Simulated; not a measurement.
Input and output of a self-consistent single point for PtSe2 (P3m1, 3 atoms in the cell) (unnamed code).

Computed with PBE, PAW files (plane waves; the unnamed code).

The change in words: lattice scaled by 0.98; basis.ecutrho_ratio: default → 6. Reference geometry:
```
CELL_PARAMETERS angstrom
      1.85940    -3.22058     0.00000
      1.85940     3.22058     0.00000
      0.00000     0.00000     5.06476
ATOMIC_POSITIONS crystal
  Pt 0.00000 0.00000 0.00987
  Se 0.33333 0.66667 0.25500
  Se 0.66667 0.33333 0.74500
```

Reference input (self-consistent single point, DFT, PBE, plane waves, PAW files): basis.ecutwfc = 30.9 Ry; kpoints.mp_grid.grid = 8 8 5; hamiltonian.xc = pbe; hamiltonian.pseudopotentials = {kind: paw} (the program's default PAW files); scf.occupations.method = fermi_dirac; scf.occupations.width = 0.0007 Ry. This run's input differs from it in these lines:

Input for the unnamed code:
```diff
@@ -2,5 +2,5 @@
   lattice:
-    - [1.859405, -3.220584, 0.000000]
-    - [1.859405, 3.220584, 0.000000]
-    - [0.000000, 0.000000, 5.064760]
+    - [1.822217, -3.156172, 0.000000]
+    - [1.822217, 3.156172, 0.000000]
+    - [0.000000, 0.000000, 4.963465]
   atoms:
@@ -11,2 +11,3 @@
   ecutwfc: 30.9 Ry
+  ecutrho_ratio: 6
 kpoints:
```

Log, with long lists cut:

```
SCF iter   1: F=—  HF=-23463.869874 eV  |F-HF|=—  |Δ(HF+E_count)|=         —  Δρ=5.26e-2  dr2=7.84e-1  ethr=3.10e-3  ⟨swp⟩=5.7  Hψ=4686  notcnv=0
all-band conjugate gradients solve this SCF's bands
preconditioner: auto → LDOS
SCF iter   2: F=—  HF=-23463.807879 eV  |F-HF|=—  |Δ(HF+E_count)|=   6.20e-2  Δρ=2.08e-2  dr2=2.82e-1  ethr=1.57e-3  ⟨swp⟩=2.2  Hψ=2654  notcnv=0  defer=33
   [... lines left out ...]
SCF iter   7: F=—  HF=-23463.720788 eV  |F-HF|=—  |Δ(HF+E_count)|=   4.69e-7  Δρ=1.19e-5  dr2=1.45e-7  ethr=2.00e-10  ⟨swp⟩=9.2  Hψ=6284  notcnv=0
SCF iter   8: F=-23463.720788 eV  HF=-23463.720788 eV  |F-HF|=4.33e-9  |Δ(HF+E_count)|=   5.95e-9  Δρ=3.04e-6  dr2=4.25e-9  ethr=2.00e-10  ⟨swp⟩=4.0  Hψ=4272  notcnv=0
the last iteration of the SCF fills more bands at one k-point than at another …
SCF 1 converged in 8 iterations: F = -23463.720788 eV  dr2 = 4.25e-9
Free energy (F): -23463.720788 eV
Internal energy: -23463.720517 eV  (E = F + TS)
E sigma→0 (E₀):  -23463.720653 eV
Entropy (-TS):   -0.000271 eV (-0.090 meV/atom)
Fermi energy:    14.373691 eV
--- Forces (eV/Å), atoms counted from 1 ---
  atom   1  Pt     0.00000000     0.00000000    -0.89394510
  atom   2  Se     0.00000000    -0.00000000     1.60912567
  atom   3  Se     0.00000000     0.00000000    -0.71518044
--- Stress (GPa, compression-positive) ---
       18.014509       0.000000      -0.000000
        0.000000      18.014509      -0.000000
       -0.000000      -0.000000      11.913591
  P = ⅓ Tr σ = 15.9809 GPa (159.809 kbar)
  The stress holds the Pulay correction. Without it, at fixed plane waves, as pw.x and ABINIT print it: P = 15.9302 GPa
```

The run converged in 8 iterations. Against the reference run the free energy goes up by 80.0 meV/atom, the pressure goes from 6.11 to 15.98 GPa and the largest force goes from 0.791 to 1.609 eV/Å.

The starting cell has typed, rounded lattice constants, without a prior relaxation at this level. Its lattice was rescaled by up to half a per cent. One atom was moved a little off its site on purpose. For this run, on top of that: lattice scaled by 0.98. Spin-orbit coupling is off. Spin polarisation is off. Forces in this geometry exceed 1 eV/Å. The unnamed code's pressure includes its estimate of the finite-basis (Pulay) stress.
